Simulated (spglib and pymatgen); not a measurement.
Total pair distribution g(r) of the ideal crystal, all pairs weighted alike, broadened by a Gaussian of σ = 0.08 Å:

(r (Å), g(r)): (1.9, 0.00); (2.0, 0.06); (2.1, 0.75); (2.2, 2.48); (2.3, 3.80); (2.4, 2.59); (2.5, 0.46); (2.6, 0.02); (2.7, 0.00); (2.8, 0.00); (2.9, 0.01); (3.0, 0.11); (3.1, 0.48); (3.2, 1.03); (3.3, 2.04); (3.4, 2.35); (3.5, 1.78); (3.6, 1.52); (3.7, 2.00); (3.8, 1.49); (3.9, 0.51); (4.0, 0.39); (4.1, 0.68); (4.2, 1.09); (4.3, 0.97); (4.4, 1.35); (4.5, 2.11); (4.6, 1.28); (4.7, 0.53); (4.8, 0.22); (4.9, 0.19); (5.0, 0.11); (5.1, 0.06); (5.2, 0.45); (5.3, 1.12); (5.4, 1.02); (5.5, 0.84); (5.6, 1.27); (5.7, 1.51); (5.8, 2.12); (5.9, 1.74); (6.0, 0.78)

### Question
Pick the candidate that matches the pair distribution.
A) InP, F-43m (No. 216), a = b = c = 5.9039 Å, α = β = γ = 90.00°
B) PdCl2, P2/m (No. 10), a = 4.3703 Å, b = 3.4202 Å, c = 11.8752 Å, α = γ = 90.00°, β = 93.16°
C) PdCl2, P2₁/c (No. 14), a = 5.6425 Å, b = 3.9746 Å, c = 6.4504 Å, α = γ = 90.00°, β = 107.63°
D) P2Pd, C2/c (No. 15), a = 6.8900 Å, b = 5.8575 Å, c = 5.8812 Å, α = γ = 90.00°, β = 121.70°

### Answer
D, P2Pd, C2/c (No. 15), a = 6.8900 Å, b = 5.8575 Å, c = 5.8812 Å, α = γ = 90.00°, β = 121.70°

Other candidates: PdCl2, DFT-relaxed, Materials Project mp-1018891; PdCl2, DFT-relaxed, Materials Project mp-1018888; InP, DFT-relaxed, Materials Project mp-20351.

Coordinates from mp-28266 of the Materials Project (computed, not measured). (spglib and pymatgen; tolerance 0.01 Å.)
